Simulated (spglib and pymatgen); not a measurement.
Given:

```xyz
12
Lattice="4.3884 0.0000 0.0000 0.0000 4.3884 0.0000 0.0000 0.0000 14.5733" Properties=species:S:1:pos:R:3 pbc="T T T"
Ba     2.1942     2.1942    13.0635
Ba     0.0000     0.0000     1.5725
Ba     0.0000     0.0000     8.7149
Sr     2.1942     2.1942     5.8410
Cl     2.1942     2.1942     2.7136
Cl     2.1942     2.1942     9.7991
Cl     0.0000     0.0000     4.7888
Cl     0.0000     0.0000    11.9530
F      2.1942     0.0000     0.0262
F      0.0000     2.1942     0.0262
F      2.1942     0.0000     7.1832
F      0.0000     2.1942     7.1832
```

What is the symmetry of this crystal? Give space group, standard cell and sites.

Tetragonal, point group 4mm, Pearson symbol tP12; the primitive cell holds 12 atoms. Sites, in one of the equivalent choices of origin:

Space group P4mm (No. 99); a = b = 4.3884 Å, c = 14.5733 Å, α = β = γ = 90.00°

| atom | site | symmetry | x | y | z |
|---|---|---|---|---|---|
| Ba | 1b | 4mm | 0.5000 | 0.5000 | 0.8964 |
| Ba | 1a | 4mm | 0.0000 | 0.0000 | 0.1079 |
| Ba | 1a | 4mm | 0.0000 | 0.0000 | 0.5980 |
| Sr | 1b | 4mm | 0.5000 | 0.5000 | 0.4008 |
| Cl | 1b | 4mm | 0.5000 | 0.5000 | 0.1862 |
| Cl | 1b | 4mm | 0.5000 | 0.5000 | 0.6724 |
| Cl | 1a | 4mm | 0.0000 | 0.0000 | 0.3286 |
| Cl | 1a | 4mm | 0.0000 | 0.0000 | 0.8202 |
| F | 2c | 2mm. | 0.0000 | 0.5000 | 0.0018 |
| F | 2c | 2mm. | 0.0000 | 0.5000 | 0.4929 |

Structure: Materials Project mp-1228025, relaxed with DFT. Analysis: spglib and pymatgen, 0.01 Å.
